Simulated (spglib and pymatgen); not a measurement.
## Nd3Te4: one structure

```yaml
crystal:
  lattice:
    - [-4.77949, 4.77949, 4.77949]
    - [4.77949, -4.77949, 4.77949]
    - [4.77949, 4.77949, -4.77949]
  atoms:
    - { symbol: Nd, position: [0.87500, 0.12500, 0.75000] }
    - { symbol: Nd, position: [0.62500, 0.37500, 0.25000] }
    - { symbol: Nd, position: [0.75000, 0.87500, 0.12500] }
    - { symbol: Nd, position: [0.25000, 0.62500, 0.37500] }
    - { symbol: Nd, position: [0.12500, 0.75000, 0.87500] }
    - { symbol: Nd, position: [0.37500, 0.25000, 0.62500] }
    - { symbol: Te, position: [0.64616, 0.64616, 0.64616] }
    - { symbol: Te, position: [0.35384, 0.50000, 0.00000] }
    - { symbol: Te, position: [0.50000, 0.00000, 0.85384] }
    - { symbol: Te, position: [0.00000, 0.35384, 0.50000] }
    - { symbol: Te, position: [0.85384, 0.50000, 0.00000] }
    - { symbol: Te, position: [0.14616, 0.14616, 0.14616] }
    - { symbol: Te, position: [0.00000, 0.85384, 0.50000] }
    - { symbol: Te, position: [0.50000, 0.00000, 0.35384] }
```

Question: Give the reciprocal lattice vectors (with 2π) and the volume of the Brillouin zone.

Answer: rows in 1/Å:
```
0.0000  0.6573  0.6573
0.6573  0.0000  0.6573
0.6573  0.6573  0.0000
```

Zone volume 0.5680 Å⁻³.

Question: How many irreducible k-points remain of a Γ-centred 6×6×6 mesh, with time reversal?

Answer: 16 of 216.

Question: Give a standard band path and its points in this reciprocal basis.

Answer: One answer among several that fit: the path of Hinuma et al. (seekpath, lattice type cI1): Γ–H, H–N, N–Γ, Γ–P, P–H, P–N.

| point | k1 | k2 | k3 |
|---|---|---|---|
| Γ | 0.0000 | 0.0000 | 0.0000 |
| H | 0.5000 | -0.5000 | 0.5000 |
| N | 0.0000 | 0.0000 | 0.5000 |
| P | 0.2500 | 0.2500 | 0.2500 |

Structure: Materials Project mp-2204, relaxed with DFT. Worked out with spglib and pymatgen to 0.01 Å.
